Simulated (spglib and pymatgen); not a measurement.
Space group I4/mmm (No. 139); a = b = 4.2037 Å, c = 10.9567 Å, α = β = γ = 90.00°

```
atom  site  symmetry       x       y       z
----  ----  --------  ------  ------  ------
Ca      2a     4/mmm  0.0000  0.0000  0.0000
Mn      4d      -4m2  0.0000  0.5000  0.2500
Ge      4e       4mm  0.0000  0.0000  0.3819
```

**Question.** Describe the stacking of atomic layers parallel to (100) and the surface mesh of an ideal cut.

**Answer.** Surface mesh 4.204 Å × 10.957 Å, angle 90.0°, area 46.06 Å². The stacking repeats (up to a lateral shift) every 2.102 Å. Layers (atoms within 0.1 Å grouped), per mesh:

| layer | height (Å) | atoms | gap to next (Å) |
|---|---|---|---|
| 1 | 0.00 | Ca Ge2 Mn2 | 2.10 |

Coordinates from mp-19824 of the Materials Project (computed, not measured). (spglib and pymatgen; tolerance 0.01 Å.)
